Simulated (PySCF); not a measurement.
Gas-phase reaction: Ga₂H₆ + 2 F + Cl₂ → 2 GaH₂Cl + 2 HF

Computed with PySCF and rigid-rotor harmonic-oscillator thermochemistry at 1 bar. † marks an energy on the PBE0/def2-TZVP geometry and frequencies; other levels use their own. MP2 freezes the core. 6-31G* has spherical d functions here. Open shells (unrestricted): F (multiplicity 2); the rest are closed-shell singlets. Spin-orbit splitting is ignored; it lowers the true energy and changes the entropy of F. B3LYP is the form with VWN-RPA correlation. Ga: all electrons, no relativistic terms. Ga₂H₆, GaH₂Cl: computed as isolated molecules; such fragments, hydroxides, amides, oligomers or adducts are transient or little studied in the gas. MP2 isn't extrapolated to the basis-set limit.

```json
[
 {"level": "B3LYP/def2-TZVP†", "ΔH°(298 K), kJ": "-981"},
 {"level": "HF/6-31G*", "ΔH°(298 K), kJ": "…"},
 {"level": "HF/def2-TZVP†", "ΔH°(298 K), kJ": "…"},
 {"level": "MP2/def2-SVP†", "ΔH°(298 K), kJ": "…"},
 {"level": "MP2/def2-TZVPP†", "ΔH°(298 K), kJ": "…"},
 {"level": "PBE/def2-TZVP†", "ΔH°(298 K), kJ": "-996"},
 {"level": "LDA/def2-TZVP†", "ΔH°(298 K), kJ": "-1083"},
 {"level": "ωB97X-V/def2-TZVP†", "ΔH°(298 K), kJ": "-980"}
]
```

Some entries are withheld; supply them.


- HF/6-31G*, ΔH°(298 K), kJ: -757
- HF/def2-TZVP†, ΔH°(298 K), kJ: -799
- MP2/def2-SVP†, ΔH°(298 K), kJ: -1028
- MP2/def2-TZVPP†, ΔH°(298 K), kJ: -1061
